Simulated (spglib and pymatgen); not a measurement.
```cif
data_Fe8Rb4S12
_chemical_formula_sum 'Rb4 Fe8 S12'
_space_group_name_H-M_alt 'Cmcm'
_space_group_IT_number 63
_space_group_name_Hall '-C 2c 2'
_cell_length_a 9.22509
_cell_length_b 11.45781
_cell_length_c 5.48385
_cell_angle_alpha 90.000
_cell_angle_beta 90.000
_cell_angle_gamma 90.000
loop_
_atom_site_label
_atom_site_type_symbol
_atom_site_symmetry_multiplicity
_atom_site_Wyckoff_symbol
_atom_site_fract_x
_atom_site_fract_y
_atom_site_fract_z
_atom_site_occupancy
Rb1 Rb 4 c 0.00000 0.67240 0.25000 1
Fe1 Fe 8 e 0.14484 0.00000 0.00000 1
S1 S 8 g 0.22614 0.39066 0.25000 1
S2 S 4 c 0.00000 0.11329 0.25000 1
```

Q: Describe the stacking of atomic layers parallel to (010) and the surface mesh of an ideal cut.

A: Surface mesh 5.484 Å × 9.225 Å, angle 90.0°, area 50.59 Å². The stacking repeats (up to a lateral shift) every 5.729 Å. Layers (atoms within 0.1 Å grouped), per mesh:

| layer | height (Å) | atoms | gap to next (Å) |
|---|---|---|---|
| 1 | 0.00 | Rb | 0.71 |
| 2 | 0.71 | S3 | 1.27 |
| 3 | 1.98 | Fe4 | 1.27 |
| 4 | 3.24 | S3 | 0.71 |
| 5 | 3.95 | Rb | 1.78 |

The structure is the DFT-relaxed one (GGA, GGA+U or r2SCAN) of Materials Project entry mp-3787. (spglib and pymatgen; tolerance 0.01 Å.)
